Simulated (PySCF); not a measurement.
Gas-phase reaction: Sn2O2 + 2 H2 = 2 SnH2 + O2

Energies from PySCF, thermal terms from the rigid-rotor harmonic-oscillator model, ideal gas at 1 bar. † marks an energy on the PBE0/def2-TZVP geometry and frequencies. MP2 freezes the core. Open shells (unrestricted): O2 (multiplicity 3); the rest are closed-shell singlets. Sn: scalar-relativistic def2 core potential, no spin-orbit coupling. Sn2O2, SnH2: computed as isolated molecules; such fragments, hydroxides, amides, oligomers or adducts are transient or little studied in the gas. MP2 isn't extrapolated to the basis-set limit.

ωB97M-V/def2-TZVP† gives ΔH°(298 K) = 690 kJ.

Q: What do PBE0/def2-QZVP†, HF/def2-TZVP†, MP2/def2-SVP† give?

A: PBE0/def2-QZVP†: 666 kJ; HF/def2-TZVP†: 540 kJ; MP2/def2-SVP†: 680 kJ. For scale, ΔH°(298 K) is 690 kJ at this level, 675 kJ at ωB97X-V/def2-TZVP†, and runs from 540 to 787 kJ over the 18 levels computed.
